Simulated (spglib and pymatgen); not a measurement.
```cif
data_Dy8S12
_chemical_formula_sum 'Dy8 S12'
_space_group_name_H-M_alt 'Pnma'
_space_group_IT_number 62
_space_group_name_Hall '-P 2ac 2n'
_cell_length_a 10.60964
_cell_length_b 3.85879
_cell_length_c 10.47606
_cell_angle_alpha 90.000
_cell_angle_beta 90.000
_cell_angle_gamma 90.000
loop_
_space_group_symop_operation_xyz
  'x, y, z'
  '-x, -y, -z'
  '-x+1/2, -y, z+1/2'
  'x+1/2, y, -z+1/2'
  'x+1/2, -y+1/2, -z+1/2'
  '-x+1/2, y+1/2, z+1/2'
  '-x, y+1/2, -z'
  'x, -y+1/2, z'
loop_
_atom_site_label
_atom_site_type_symbol
_atom_site_symmetry_multiplicity
_atom_site_Wyckoff_symbol
_atom_site_fract_x
_atom_site_fract_y
_atom_site_fract_z
_atom_site_occupancy
Dy1 Dy 4 c 0.19203 0.75000 0.00416 1
Dy2 Dy 4 c 0.48998 0.25000 0.18685 1
S1 S 4 c 0.22734 0.25000 0.19539 1
S2 S 4 c 0.11897 0.75000 0.44454 1
S3 S 4 c 0.04600 0.25000 0.87324 1
```

Treat the ions as point charges Dy +3, S -2: what are the Madelung potentials and the lattice sum per formula unit?

Ewald energy -130.68 eV per Dy2S3 (-12609 kJ/mol). Potentials: Dy (4c at 0.192, 0.750, 0.004) -25.74 V, Dy (4c at 0.490, 0.250, 0.187) -25.66 V, S (4c at 0.227, 0.250, 0.195) 16.78 V, S (4c at 0.119, 0.750, 0.445) 18.65 V, S (4c at 0.046, 0.250, 0.873) 18.15 V (zero of potential: the cell average). This is the point-charge term alone, without repulsion, polarisation or covalency.

Structure: Materials Project mp-1270, relaxed with DFT. By spglib and pymatgen, symprec 0.01 Å.
